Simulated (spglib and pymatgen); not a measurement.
## ErAl₃Ni₂ in P6/mmm

Space group P6/mmm (No. 191); a = b = 8.912 Å, c = 4.031 Å, α = β = 90.00°, γ = 120.00°

```csv
atom,site,symmetry,x,y,z
Er,2c,-6m2,0.3333,0.6667,0.0000
Er,1b,6/mmm,0.0000,0.0000,0.5000
Al,3g,mmm,0.5000,0.5000,0.5000
Al,6j,m2m,0.0000,0.2973,0.0000
Ni,6m,mm2,0.1810,0.3619,0.5000
```

### Question
What layers does a cut along (110) meet, and what is the surface unit cell?

### Answer
Surface mesh 4.031 Å × 15.436 Å, angle 90.0°, area 62.22 Å². The stacking repeats (up to a lateral shift) every 4.456 Å. Layers (atoms within 0.1 Å grouped), per mesh:

```json
[
 {"layer": "1", "height (Å)": "0.00", "atoms": "Al2", "gap to next (Å)": "0.48"},
 {"layer": "2", "height (Å)": "0.48", "atoms": "Al", "gap to next (Å)": "0.23"},
 {"layer": "3", "height (Å)": "0.71", "atoms": "Ni2", "gap to next (Å)": "0.19"},
 {"layer": "4", "height (Å)": "0.90", "atoms": "Al2", "gap to next (Å)": "0.19"},
 {"layer": "5", "height (Å)": "1.09", "atoms": "Ni2", "gap to next (Å)": "0.23"},
 {"layer": "6", "height (Å)": "1.32", "atoms": "Al", "gap to next (Å)": "0.48"},
 {"layer": "7", "height (Å)": "1.81", "atoms": "Al2", "gap to next (Å)": "1.32"},
 {"layer": "8", "height (Å)": "3.13", "atoms": "Er3 Ni2 Al", "gap to next (Å)": "1.32"}
]
```

Structure: Materials Project mp-13490, relaxed with DFT. Worked out with spglib and pymatgen to 0.01 Å.
